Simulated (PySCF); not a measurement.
Gas-phase reaction: 4 SiH3Cl = Si2H5 + 2 SiH2Cl2 + 3 H

Energies from PySCF, thermal terms from the rigid-rotor harmonic-oscillator model, ideal gas at 1 bar. † marks an energy on the PBE0/def2-TZVP geometry and frequencies; other levels use their own. CCSD(T) freezes the core. Open shells (unrestricted): Si2H5 (multiplicity 2), H (multiplicity 2); the rest are closed-shell singlets. Si2H5: computed as isolated molecules; such fragments, hydroxides, amides, oligomers or adducts are transient or little studied in the gas. CCSD(T) isn't extrapolated to the basis-set limit.

M06-2X/def2-TZVP† gives ΔH°(298 K) = 792 kJ.

**Question.** What do CCSD(T)/def2-SVP†, PBE/def2-TZVP†, PBE/def2-SVP give?

**Answer.** CCSD(T)/def2-SVP†: 773 kJ; PBE/def2-TZVP†: 750 kJ; PBE/def2-SVP: 744 kJ. For scale, ΔH°(298 K) is 792 kJ at this level, 806 kJ at ωB97M-V/def2-TZVP†, and runs from 646 to 1063 kJ over the 20 levels computed.
